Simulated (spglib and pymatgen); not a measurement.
Simulated powder pattern, Fe Kα, λ = 1.93735 Å (kinematic, ideal powder, no thermal factors, no anomalous dispersion; the 14 strongest lines at most, above 1 %, up to 2θ = 90°):

```json
[
 {"2θ (°)": "29.60", "I/Imax (%)": "59"},
 {"2θ (°)": "32.10", "I/Imax (%)": "33"},
 {"2θ (°)": "40.52", "I/Imax (%)": "60"},
 {"2θ (°)": "44.22", "I/Imax (%)": "100"},
 {"2θ (°)": "45.93", "I/Imax (%)": "13"},
 {"2θ (°)": "52.51", "I/Imax (%)": "38"},
 {"2θ (°)": "54.11", "I/Imax (%)": "38"},
 {"2θ (°)": "55.78", "I/Imax (%)": "22"},
 {"2θ (°)": "61.44", "I/Imax (%)": "17"},
 {"2θ (°)": "64.41", "I/Imax (%)": "15"},
 {"2θ (°)": "71.02", "I/Imax (%)": "16"},
 {"2θ (°)": "80.15", "I/Imax (%)": "24"},
 {"2θ (°)": "86.32", "I/Imax (%)": "27"},
 {"2θ (°)": "87.68", "I/Imax (%)": "14"}
]
```

Question: Pick the candidate that matches the pattern.
(A) PrGa3Pt, I-4m2 (No. 119), a = b = 4.2208 Å, c = 10.7424 Å, α = β = γ = 90.00°
(B) PrMgPt, P-62m (No. 189), a = b = 7.5851 Å, c = 4.1418 Å, α = β = 90.00°, γ = 120.00°
(C) Ca2MgPt2, Immm (No. 71), a = 4.2925 Å, b = 5.8437 Å, c = 8.7774 Å, α = β = γ = 90.00°
(D) PrSiPt, I4₁md (No. 109), a = b = 4.2375 Å, c = 14.4785 Å, α = β = γ = 90.00°

Answer: B, PrMgPt, P-62m (No. 189), a = b = 7.5851 Å, c = 4.1418 Å, α = β = 90.00°, γ = 120.00°

Other candidates: PrGa3Pt, DFT-relaxed, Materials Project mp-1219973; Ca2MgPt2, DFT-relaxed, Materials Project mp-1068002; PrSiPt, DFT-relaxed, Materials Project mp-1080386.

The structure is the DFT-relaxed one (GGA, GGA+U or r2SCAN) of Materials Project entry mp-16644. Analysis: spglib and pymatgen, 0.01 Å.
